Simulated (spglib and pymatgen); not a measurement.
## Zr$_{5}$NiSb$_{3}$ in P6₃/mcm

Space group P6₃/mcm (No. 193); a = 8.6084 Å, b = 8.6084 Å, c = 5.7951 Å, α = 90.00°, β = 90.00°, γ = 120.00°

```tsv
atom	site	symmetry	x	y	z
Zr	6g	m2m	0.2548	0.2548	0.2500
Zr	4d	3.2	0.3333	0.6667	0.0000
Ni	2b	-3.m	0.0000	0.0000	0.0000
Sb	6g	m2m	0.6115	0.6115	0.2500
```

The cell is strained by +3 % along [111]; perpendicular directions and fractional coordinates are kept.

Task: Which space group has the crystal after this change?

Result: Monoclinic, point group 2/m (order 4, from 24), Pearson symbol mS36. Sites in one of the equivalent settings:

Space group C2/m (No. 12); a = 8.7869 Å, b = 14.9101 Å, c = 5.8499 Å, α = 90.00°, β = 91.57°, γ = 90.00°

```
atom  site  symmetry       x       y       z
----  ----  --------  ------  ------  ------
Zr      4i         m  0.2452  0.5000  0.2500
Zr      8j         1  0.1274  0.1274  0.2500
Zr      4g         2  0.0000  0.3333  0.0000
Zr      4h         2  0.5000  0.1667  0.5000
Ni      2a       2/m  0.0000  0.0000  0.0000
Ni      2c       2/m  0.5000  0.5000  0.5000
Sb      4i         m  0.3885  0.0000  0.2500
Sb      8j         1  0.3057  0.3057  0.2500
```

Coordinates from mp-1106076 of the Materials Project (computed, not measured). Analysis: spglib and pymatgen, 0.01 Å.
